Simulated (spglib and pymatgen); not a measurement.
```yaml
crystal:
  lattice:
    - [2.94454, 1.70003, 9.74992]
    - [-2.94454, 1.70003, 9.74992]
    - [0.00000, -3.40006, 9.74992]
  atoms:
    - { symbol: Ba, position: [0.28149, 0.28149, 0.28149] }
    - { symbol: Ba, position: [0.71851, 0.71851, 0.71851] }
    - { symbol: Ba, position: [0.13083, 0.13083, 0.13083] }
    - { symbol: Ba, position: [0.86917, 0.86917, 0.86917] }
    - { symbol: Ce, position: [0.00000, 0.00000, 0.00000] }
    - { symbol: Mn, position: [0.41254, 0.41254, 0.41254] }
    - { symbol: Mn, position: [0.58746, 0.58746, 0.58746] }
    - { symbol: Mn, position: [0.50000, 0.50000, 0.50000] }
    - { symbol: O, position: [0.77949, 0.30769, 0.77949] }
    - { symbol: O, position: [0.22051, 0.69231, 0.22051] }
    - { symbol: O, position: [0.77949, 0.77949, 0.30769] }
    - { symbol: O, position: [0.22051, 0.22051, 0.69231] }
    - { symbol: O, position: [0.30769, 0.77949, 0.77949] }
    - { symbol: O, position: [0.69231, 0.22051, 0.22051] }
    - { symbol: O, position: [0.39563, 0.39563, 0.83514] }
    - { symbol: O, position: [0.60437, 0.60437, 0.16486] }
    - { symbol: O, position: [0.83514, 0.39563, 0.39563] }
    - { symbol: O, position: [0.16486, 0.60437, 0.60437] }
    - { symbol: O, position: [0.39563, 0.83514, 0.39563] }
    - { symbol: O, position: [0.60437, 0.16486, 0.60437] }
```

### Question
Convert this structure to an XYZ file.

### Answer

```xyz
20
Lattice="2.9445 1.7000 9.7499 -2.9445 1.7000 9.7499 0.0000 -3.4001 9.7499" Properties=species:S:1:pos:R:3 pbc="T T T"
Ba     0.0000     0.0000     8.2335
Ba     0.0000     0.0000    21.0163
Ba     0.0000     0.0000     3.8267
Ba     0.0000     0.0000    25.4230
Ce     2.9445     1.7000     9.7499
Mn     0.0000     0.0000    12.0668
Mn     0.0000     0.0000    17.1830
Mn     0.0000     0.0000    14.6249
O      1.3892    -0.8021    18.1999
O     -1.3892     0.8021    11.0499
O      0.0000     1.6041    18.1999
O      0.0000    -1.6041    11.0499
O     -1.3892    -0.8021    18.1999
O      1.3892     0.8021    11.0499
O      0.0000    -1.4944    15.8573
O      0.0000     1.4944    13.3925
O      1.2942     0.7472    15.8573
O     -1.2942    -0.7472    13.3925
O     -1.2942     0.7472    15.8573
O      1.2942    -0.7472    13.3925
```

Coordinates from mp-561553 of the Materials Project (computed, not measured). By spglib and pymatgen, symprec 0.01 Å.
